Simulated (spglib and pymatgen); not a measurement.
An unreduced description of a crystal follows.

```
Ce(Sn3Ru2)2
1.0
   -6.89838     0.00000     9.81032
   -3.44919     3.44919     4.90516
   -6.89838     6.89838     0.00000
Ce Ru Sn
1 4 6
Direct
  0.84935   0.76943   0.91254
  0.19965   0.22417   0.51002
  0.84935   0.61409   0.66536
  0.49905   0.62537   0.15972
  0.84935   0.61409   0.31506
  0.34935   0.76943   0.41254
  0.84935   0.17825   0.03320
  0.49949   0.06033   0.44202
  0.84935   0.17825   0.38306
  0.34935   0.76943   0.91254
  0.19921   0.66089   0.79188
```

Problem. Reduce this cell to its standard setting and name the space group.

Solution. Tetragonal, point group -42m, Pearson symbol tI22; the primitive cell holds 11 atoms. Sites, in one of the equivalent choices of origin:

Space group I-42m (No. 121); a = b = 6.898 Å, c = 9.810 Å, α = β = γ = 90.00°

```
atom  site  symmetry       x       y       z
----  ----  --------  ------  ------  ------
Ce      2a      -42m  0.0000  0.0000  0.0000
Sn      4c      222.  0.0000  0.5000  0.0000
Sn      8i       ..m  0.1749  0.1749  0.2956
Ru      8i       ..m  0.1751  0.1751  0.5777
```

The structure is the DFT-relaxed one (GGA, GGA+U or r2SCAN) of Materials Project entry mp-20752. (spglib and pymatgen; tolerance 0.01 Å.)
